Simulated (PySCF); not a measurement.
Gas-phase reaction: Ti(NH₂)₄ + 2 Cl₂ → TiCl₄.NH₃ + 2 NH₂ + NH

Energies from PySCF (xtb for GFN2), thermal terms from the rigid-rotor harmonic-oscillator model, ideal gas at 1 bar. † marks an energy on the PBE0/def2-TZVP geometry and frequencies; other levels use their own. CCSD(T) freezes the core. 6-31G* has spherical d functions here. Open shells (unrestricted): NH₂ (multiplicity 2), NH (multiplicity 3); the rest are closed-shell singlets. GFN2 has no spin-polarisation term. B3LYP is the form with VWN-RPA correlation. Adducts (TiCl₄.NH₃) have no counterpoise correction, and HF, PBE, BLYP, B3LYP and PBE0 lack dispersion. Ti(NH₂)₄, TiCl₄.NH₃: computed as isolated molecules; such fragments, hydroxides, amides, oligomers or adducts are transient or little studied in the gas. CCSD(T) isn't extrapolated to the basis-set limit. The harmonic model lacks anharmonicity and excited electronic states, which grow with temperature; levels with a mode under 35 cm⁻¹ are left out. Soft modes under 120 cm⁻¹ make the harmonic entropy rough for TiCl₄.NH₃. Warning, large T1 diagnostic: Ti(NH₂)₄, TiCl₄.NH₃ (CCSD(T)/def2-SVP†). Warning, point group unlike the PBE0 one: Ti(NH₂)₄ (GFN2-xTB).

ΔH° and ΔS° at 298 K: B3LYP/6-31G* 80 kJ, 147 J/K; CCSD(T)/def2-SVP† -5 kJ, 148 J/K; GFN2-xTB 420 kJ, 106 J/K; M06-2X/def2-TZVP† 148 kJ, 148 J/K.

Problem. With the heat capacities included, give log10 K (1 bar) at 600, 800, 1000, 1400, 1800 K from B3LYP/6-31G*, CCSD(T)/def2-SVP†, GFN2-xTB, M06-2X/def2-TZVP†.

Solution. 
```csv
T (K),B3LYP/6-31G*,CCSD(T)/def2-SVP†,GFN2-xTB,M06-2X/def2-TZVP†
600,0.7,8.2,-31.2,-5.2
800,2.3,8.0,-22.2,-2.0
1000,3.2,7.8,-16.8,-0.2
1400,4.3,7.5,-10.8,1.8
1800,4.7,7.3,-7.5,2.9
```
